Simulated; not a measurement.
# Mg2HN (built on the sites of a database entry of Ba2HN): phonons and vibrational spectra, part 2 of 2

Aim: the vibrations of Mg2HN (built on the sites of a database entry of Ba2HN), their spectra, and whether the structure is stable.

DFT PBEsol, scalar-relativistic, plane waves, PAW.

So far. Step 4 (Relaxing to small forces for the phonons): The largest force component left is 0.23 meV/Å and the pressure is -0.002 GPa, within the tolerances set. The cell now holds 11.01 Å³/atom. Step 5 (Modes at Γ): Before it was imposed, the acoustic sum rule was missed by 3.7e-4 eV/Å² and the charge sum rule by 0.0015 e. Small misses are needed for a sound result but don't prove that mesh and cutoff are converged. The relaxed cell has a = 3.170, c = 15.173 Å (conventional setting).

The structure was built from a prototype and need not be the compound's stable phase.

## 6. The dispersion

Stability and thermal properties need the whole zone. Linear response on a 3×3×3 q mesh gives force constants as far as a supercell of that size would, and the tensors from the zone-centre run are typed in so that the long-range dipole term is interpolated apart.

input.yaml reads:

```yaml
crystal:
  lattice:
    - [1.5852170956, 0.9152238092, 5.0577676602]
    - [-1.5852170956, 0.9152238092, 5.0577676602]
    - [0.0, -1.8304527415, 5.0577667331]
  atoms:
    - { symbol: Mg, position: [0.2343292218, 0.2343292218, 0.2343292218] }
    - { symbol: Mg, position: [0.7656707782, 0.7656707782, 0.7656707782] }
    - { symbol: H, position: [0.0, 0.0, 0.0] }
    - { symbol: "N", position: [0.5, 0.5, 0.5] }
kpoints:
  mp_grid: { grid: [9, 9, 9] }
hamiltonian:
  xc: pbesol
scf:
  occupations: { method: fixed }
output:
  eigenvalues: true
phonons:
  method: dfpt
  qmesh: [3, 3, 3]
  temperatures: { t_max: 1000, t_step: 50 }
  qpath:
    path:
      - [[0.0, 0.0, 0.0], [0.5, 0.5, 0.5], [0.81150366, 0.18849634, 0.5]]
      - [[0.5, -0.18849634, 0.18849634], [0.5, 0.0, 0.0], [0.0, 0.0, 0.0], [0.34424817, -0.34424817, 0.0]]
      - [[0.65575183, 0.0, 0.34424817], [0.5, 0.0, 0.5], [0.0, 0.0, 0.0]]
    npoints: 10
  non_analytic_term:
    high_frequency_dielectric_tensor: [[5.4466, 0.0, 0.0], [0.0, 5.4466, 0.0], [0.0, 0.0, 6.4801]]
    born_effective_charges:
      - { species: Mg, tensor: [[1.9445, 0.0, 0.0], [0.0, 1.9445, 0.0], [0.0, 0.0, 1.8572]] }
      - { species: Mg, tensor: [[1.9445, 0.0, 0.0], [0.0, 1.9445, 0.0], [0.0, 0.0, 1.8572]] }
      - { species: H, tensor: [[-1.1754, 0.0, 0.0], [0.0, -1.1754, 0.0], [0.0, 0.0, -1.1686]] }
      - { species: "N", tensor: [[-2.7136, 0.0, 0.0], [0.0, -2.7136, 0.0], [0.0, 0.0, -2.5458]] }
    source: "zone-centre run at this cell"
```

The run is started by

```bash
dft run input.yaml --threads 4 --pin off --max-ram 7168MiB --backend cpu --events-out ev --progress --plain --runs-dir out
```

Run time: 12 min. Hardware: 4 threads of Arm Neoverse N1, shared host; peak memory 1.5 GiB.

This step gave:

* sum-rule residual before enforcement: 4.46e-5 eV/Å²
* lowest frequency on the path: 0 cm⁻¹
* highest frequency on the path or at a solved wavevector: 929.8 cm⁻¹
* mean frequency: 432.8 cm⁻¹
* Debye temperature (second moment): 892 K
* logarithmic mean frequency: 378 cm⁻¹
* lowest mode on the q mesh (acoustic modes at Γ apart): 56.45 cm⁻¹
* zero-point energy per atom: 80.49 meV
* heat capacity at 300 K: 17.41 J/(mol atoms K)
* vibrational entropy at 300 K: 14.63 J/(mol atoms K)

Frequencies (cm⁻¹) solved at each irreducible wavevector; negative means imaginary. Frequencies by wavevector, by row:

```
q in reciprocal lattice units  star  mode 1  mode 2  mode 3  mode 4  mode 10  mode 11  mode 12
                        0 0 0     1       0       0       0   290.8    527.6    527.6      814
                   0 0 0.3333     6   153.2   201.1   266.6   271.7    619.3    759.4      824
              0 0.3333 0.3333     6   127.3   181.8   262.3   264.5    599.1    728.5    825.6
             0 0.3333 -0.3333     6   161.9   240.2   243.5   337.7    655.2    686.2      811
         0.3333 0.3333 0.3333     2    56.5    56.5   124.2   286.3      524    597.4    926.9
        0.3333 0.3333 -0.3333     6   166.1   166.4   227.2   280.3    606.8    702.5    844.3
```

Interpolated from a 3×3×3 q mesh, with the LO-TO term (at Γ the limit along the path; where Γ stands inside the path, tables give the limit on arrival). The phonon branches at the labelled points (cm⁻¹):

```csv
point,branch 1,branch 2,branch 3,branch 4,branch 9,branch 10,branch 11,branch 12
Γ,0,0,0,291,528,528,595,918
halfway,49,49,100,287,525,525,597,924
T,62,62,145,286,522,522,598,930
halfway,136,154,223,288,538,587,677,860
H2,163,237,242,341,587,666,666,812
jump to H0,163,237,242,341,587,666,666,812
halfway,189,215,268,293,568,638,744,816
L,205,229,255,263,547,645,774,824
halfway,113,168,240,273,538,585,753,825
Γ,0,0,0,291,485,528,759,829
halfway,108,198,266,304,554,592,765,810
S0,164,239,241,338,587,662,675,811
jump to S2,164,239,241,338,587,662,675,811
halfway,166,228,242,279,597,606,698,813
F,160,208,240,267,566,614,710,814
halfway,99,148,262,265,542,573,735,836
Γ,0,0,0,291,489,528,732,850
```

Tetrahedra on a 24×24×24 mesh, mean over bins of 10 cm-1. Interpolated from a 3×3×3 q mesh. Table of phonon density of states by wavenumber; read off at these points:

| wavenumber (cm⁻¹) | phonon density of states (1/cm⁻¹/cell) |
| --- | --- |
| 5 | 1.0e-5 |
| 35 | 6.6e-4 |
| 55 | 0.00198 |
| 85 | 0.00463 |
| 105 | 0.00692 |
| 135 | 0.0139 |
| 155 | 0.0171 |
| 185 | 0.0131 |
| 205 | 0.0142 |
| 235 | 0.0193 |
| 255 | 0.0279 |
| 265 | 0.0307 |
| 285 | 0.0379 |
| 305 | 0.0152 |
| 335 | 0.0187 |
| 355 | 0.0176 |
| 385 | 0.0252 |
| 395 | 0.0321 |
| 405 | 0.0277 |
| 415 | 0.0429 |
| 435 | 0.0217 |
| 455 | 0.00619 |
| 485 | 0.00745 |
| 505 | 0.00809 |
| 535 | 0.0253 |
| 555 | 0.0259 |
| 585 | 0.0147 |
| 605 | 0.0166 |
| 635 | 0.0130 |
| 655 | 0.00268 |
| 685 | 0.00702 |
| 705 | 0.0122 |
| 735 | 0.00893 |
| 755 | 0.00929 |
| 785 | 0 |
| 805 | 5.9e-4 |
| 815 | 0.0421 |
| 835 | 0.0104 |
| 855 | 0.00515 |
| 885 | 0.00253 |
| 905 | 0.00172 |
| 935 | 0 |

The partial phonon density of states has structure finer than the step of the table below, so its rows give means over 25 cm⁻¹, whole bins alone (the curve runs from -10 to 968 cm⁻¹). Peaks (cm⁻¹: height): H 402.0: 0.00546, 709.4: 0.00852, 813.9: 0.0254; Mg 168.3: 0.0154, 279.0: 0.0281, 322.0: 0.0183, 395.8: 0.0205; N 162.2: 0.00493, 420.4: 0.0150, 549.5: 0.0185, 611.0: 0.0147.

Phonopy on the run's constants, 21x21x21 mesh, Gaussian sigma 7.0 cm-1. Interpolated from a 3×3×3 q mesh. The partial phonon density of states by wavenumber; means over each step; values in 1/cm⁻¹/cell:

| wavenumber (cm⁻¹) | H | Mg | N |
| --- | --- | --- | --- |
| 25 | 5.5e-6 | 3.3e-4 | 9.1e-5 |
| 50 | 2.7e-5 | 0.00136 | 3.7e-4 |
| 75 | 6.0e-5 | 0.00287 | 7.5e-4 |
| 100 | 1.3e-4 | 0.00509 | 0.00129 |
| 125 | 2.6e-4 | 0.00887 | 0.00222 |
| 150 | 7.1e-4 | 0.0124 | 0.00353 |
| 175 | 9.2e-4 | 0.0133 | 0.00346 |
| 200 | 5.5e-4 | 0.0121 | 0.00138 |
| 225 | 5.6e-4 | 0.0163 | 0.00115 |
| 250 | 5.4e-4 | 0.0232 | 0.00113 |
| 275 | 7.9e-4 | 0.0271 | 0.00118 |
| 300 | 7.2e-4 | 0.0185 | 9.7e-4 |
| 325 | 0.00104 | 0.0171 | 0.00145 |
| 350 | 0.00128 | 0.0132 | 0.00109 |
| 375 | 0.00305 | 0.0128 | 0.00145 |
| 400 | 0.00524 | 0.0196 | 0.00613 |
| 425 | 0.00471 | 0.0161 | 0.0124 |
| 450 | 0.00366 | 0.00424 | 0.00268 |
| 475 | 0.00452 | 0.00139 | 5.5e-4 |
| 500 | 0.00531 | 0.00132 | 0.00134 |
| 525 | 0.00453 | 0.00275 | 0.00969 |
| 550 | 0.00442 | 0.00322 | 0.0177 |
| 575 | 0.00438 | 0.00150 | 0.0122 |
| 600 | 0.00329 | 8.2e-4 | 0.0124 |
| 625 | 0.00273 | 5.7e-4 | 0.0116 |
| 650 | 0.00169 | 3.5e-4 | 0.00318 |
| 675 | 0.00291 | 4.1e-4 | 0.00129 |
| 700 | 0.00761 | 7.3e-4 | 0.00210 |
| 725 | 0.00743 | 7.2e-4 | 0.00151 |
| 750 | 0.00701 | 7.2e-4 | 0.00114 |
| 775 | 0.00269 | 3.0e-4 | 4.7e-4 |
| 800 | 0.00739 | 6.8e-5 | 3.5e-4 |
| 825 | 0.0184 | 2.9e-4 | 0.00102 |
| 850 | 0.00593 | 1.8e-4 | 4.5e-4 |
| 875 | 0.00295 | 9.5e-5 | 1.9e-4 |
| 900 | 0.00179 | 5.1e-5 | 6.3e-5 |
| 925 | 7.6e-4 | 1.9e-5 | 1.1e-5 |
| 950 | 1.7e-5 | 0 | 0 |

Harmonic thermodynamic functions per atom, from the density of states. Interpolated from a 3×3×3 q mesh. Thermodynamic functions, by row:

```
T (K)  F_vib (meV/atom)  S (J/mol-atom/K)  C_V (J/mol-atom/K)
    0             80.49                 0                   0
   50             80.43             0.458               1.247
  100             79.74             2.446               5.142
  200             74.17              8.49               12.74
  300             62.14             14.63               17.41
  400              44.1             20.03               20.03
  500             20.87             24.68               21.55
  600             -6.83              28.7               22.48
  700            -38.44             32.21               23.08
  800            -73.46             35.32               23.49
  900            -111.5              38.1               23.78
 1000            -152.3             40.62               23.99
```

Harmonic mean-square displacement, third of the trace. Interpolated from a 3×3×3 q mesh. Mean square displacements, by row:

```
T (K)  Mg1 U_eq (Å²)  Mg2 U_eq (Å²)  H3 U_eq (Å²)  N4 U_eq (Å²)
    0        0.00286        0.00286        0.0299       0.00313
  100        0.00363        0.00363       0.03098        0.0038
  300        0.00749        0.00749       0.04082       0.00688
  600        0.01419        0.01419       0.06486       0.01248
```

Symmetry leaves 6 wavevectors to solve. The lowest mode among them, the acoustic zeros apart, lies at q = (0.333, 0.333, 0.333) and is real, 56.5 cm⁻¹.

## 7. Isotope substitution, element H, natural mass 1.008 amu

An isotope changes the mass and not the force constants, so no new electronic calculation is needed; the shifts show which modes move this element.

The same force constants with the mass of H changed from 1.008 to 2.014 u (phonopy, no LO-TO term). Both lists are sorted by frequency; levels can cross, so a row need not hold one and the same mode. Modes under 3 cm⁻¹ are left out. Isotope shifts, by row, the first 40 of 45 rows:

```csv
q,rank,natural mass (cm⁻¹),changed mass (cm⁻¹)
0 0 0,4,290.8,234.3
0 0 0,5,290.8,234.3
0 0 0,6,325.9,290.8
0 0 0,7,325.9,290.8
0 0 0,8,415.4,387.2
0 0 0,9,448.9,448.9
0 0 0,10,527.6,523.4
0 0 0,11,527.6,523.4
0 0 0,12,814,622.6
0 0 0.3333,1,153.2,152.1
0 0 0.3333,2,201.1,199.2
0 0 0.3333,3,266.6,256.7
0 0 0.3333,4,271.7,266.3
0 0 0.3333,5,346.2,344.3
0 0 0.3333,6,389.2,352.5
0 0 0.3333,7,438.9,387.6
0 0 0.3333,8,473,429.3
0 0 0.3333,9,542.9,526.1
0 0 0.3333,10,619.3,540.3
0 0 0.3333,11,759.4,588.8
0 0 0.3333,12,824,664.3
0 0.3333 0.3333,1,127.3,125.1
0 0.3333 0.3333,2,181.8,175.1
0 0.3333 0.3333,3,262.3,254.6
0 0.3333 0.3333,4,264.5,263.9
0 0.3333 0.3333,5,322.1,302.2
0 0.3333 0.3333,6,405.5,355.5
0 0.3333 0.3333,7,422.9,401.2
0 0.3333 0.3333,8,461.5,414.6
0 0.3333 0.3333,9,552.4,510.9
0 0.3333 0.3333,10,599.1,542.5
0 0.3333 0.3333,11,728.5,587.2
0 0.3333 0.3333,12,825.6,673.6
0 0.3333 -0.3333,1,161.9,154.3
0 0.3333 -0.3333,2,240.2,239.9
0 0.3333 -0.3333,3,243.5,240.4
0 0.3333 -0.3333,4,337.7,334.4
0 0.3333 -0.3333,5,352.9,338.9
0 0.3333 -0.3333,6,376.2,376.2
0 0.3333 -0.3333,7,411.7,393.8
```

A mode of this element alone would shift by -29.26 %. The highest zone-centre frequency without the field goes from 814.0 to 622.6 cm⁻¹ (-23.5 %). The product of the frequency ratios over all optical modes at Γ is 0.362; the product rule, (m/m′)^(3k/2) (M′/M)^(3/2) with k = 1 such atoms and M the mass of the cell, gives 0.362.

## 8. Isotope substitution, element Mg, natural mass 24.305 amu

The same for Mg, from 24.30 to 25.98 u.

A mode of this element alone would shift by -3.28 %. The highest zone-centre frequency without the field goes from 814.0 to 813.9 cm⁻¹ (-0.0 %). The product of the frequency ratios over all optical modes at Γ is 0.884; the product rule, (m/m′)^(3k/2) (M′/M)^(3/2) with k = 2 such atoms and M the mass of the cell, gives 0.884.

## 9. Isotope substitution, element N, natural mass 14.007 amu

The same for N, from 14.01 to 15.00 u.

The same force constants with the mass of N changed from 14.007 to 15.000 u (phonopy, no LO-TO term). Both lists are sorted by frequency; levels can cross, so a row need not hold one and the same mode. Modes under 3 cm⁻¹ are left out. Isotope shifts, by row, the first 40 of 45 rows:

```csv
q,rank,natural mass (cm⁻¹),changed mass (cm⁻¹)
0 0 0,4,290.8,290.8
0 0 0,5,290.8,290.8
0 0 0,6,325.9,325.8
0 0 0,7,325.9,325.8
0 0 0,8,415.4,406.2
0 0 0,9,448.9,448.9
0 0 0,10,527.6,514.1
0 0 0,11,527.6,514.1
0 0 0,12,814,810.6
0 0 0.3333,1,153.2,152.6
0 0 0.3333,2,201.1,200.3
0 0 0.3333,3,266.6,266.1
0 0 0.3333,4,271.7,270.9
0 0 0.3333,5,346.2,345.5
0 0 0.3333,6,389.2,388.9
0 0 0.3333,7,438.9,427.6
0 0 0.3333,8,473,472.2
0 0 0.3333,9,542.9,528.5
0 0 0.3333,10,619.3,602
0 0 0.3333,11,759.4,757.1
0 0 0.3333,12,824,823
0 0.3333 0.3333,1,127.3,126.2
0 0.3333 0.3333,2,181.8,180.7
0 0.3333 0.3333,3,262.3,262.2
0 0.3333 0.3333,4,264.5,264
0 0.3333 0.3333,5,322.1,321.2
0 0.3333 0.3333,6,405.5,401.1
0 0.3333 0.3333,7,422.9,419
0 0.3333 0.3333,8,461.5,460.5
0 0.3333 0.3333,9,552.4,538.5
0 0.3333 0.3333,10,599.1,584.8
0 0.3333 0.3333,11,728.5,723
0 0.3333 0.3333,12,825.6,823.4
0 0.3333 -0.3333,1,161.9,160.3
0 0.3333 -0.3333,2,240.2,239.9
0 0.3333 -0.3333,3,243.5,243.5
0 0.3333 -0.3333,4,337.7,337.1
0 0.3333 -0.3333,5,352.9,352.9
0 0.3333 -0.3333,6,376.2,375.8
0 0.3333 -0.3333,7,411.7,404.2
```

A mode of this element alone would shift by -3.37 %. The highest zone-centre frequency without the field goes from 814.0 to 810.6 cm⁻¹ (-0.4 %). The product of the frequency ratios over all optical modes at Γ is 0.924; the product rule, (m/m′)^(3k/2) (M′/M)^(3/2) with k = 1 such atoms and M the mass of the cell, gives 0.924.

## 10. Results

```
space group after relaxation (within 0.01 Å)            : R-3m
volume per atom                                         : 11.0 Å³
gap on the k-mesh                                       : 1.17 eV
highest optical mode at the zone centre (no LO-TO term) : 814 cm⁻¹
top of the zone-centre spectrum with the field          : 918 cm⁻¹
lowest optical zone-centre mode                         : 291 cm⁻¹
mean high-frequency dielectric constant                 : 5.79
mean static dielectric constant                         : 23.0
largest Born charge (third of the trace)                : -2.66 e
lowest mode on the q mesh (acoustic modes at Γ apart)   : 56.5 cm⁻¹
highest frequency on the path or at a solved wavevector : 930 cm⁻¹
zero-point energy per atom                              : 80.5 meV
heat capacity at 300 K                                  : 17.4 J/(mol atoms K)
vibrational entropy at 300 K                            : 14.6 J/(mol atoms K)
Debye temperature (second moment)                       : 892 K
imaginary modes on the 3×3×3 q mesh                     : none
```

The structure is a minimum as far as tested: no mode is imaginary at the 6 irreducible wavevectors of the 3×3×3 mesh, and the softest away from the acoustic zeros lies at 56 cm⁻¹. Without the field, the optical modes at Γ span 291 to 814 cm⁻¹. The highest mode in this list at Γ, 814.0 cm⁻¹, is mostly motion of H (87 % of the kinetic energy). With the macroscopic field of the longitudinal modes the top of the zone-centre spectrum lies at 918 cm⁻¹, against 814 cm⁻¹ without it. Lattice motion raises the mean dielectric constant from 5.791 to 22.97. The strongest infrared line is at 326 cm⁻¹. Averaged over orientations, the strongest Raman line at 532 nm and 300 K is at 449 cm⁻¹. The tensors are the static, non-resonant ones, while 532 nm light (2.33 eV) lies above the computed gap. The program warns that the interpolation holds no quadrupole term, so branches close to Γ can be off in this crystal. The starting cell was built on a prototype and not taken from a measurement, so the phase need not exist. These are harmonic frequencies at zero temperature: anharmonic shifts, linewidths and thermal expansion are left out.

[Logs are printed without paths, hosts, clocks, repeated set-up lines and the standing remarks that a program may print on its own settings, such as how far it seeks lower states.]

[Hosts, paths, dates, database ids (printed as entryN), source tags and the programs' standing remarks are cut or masked in the printed files.]
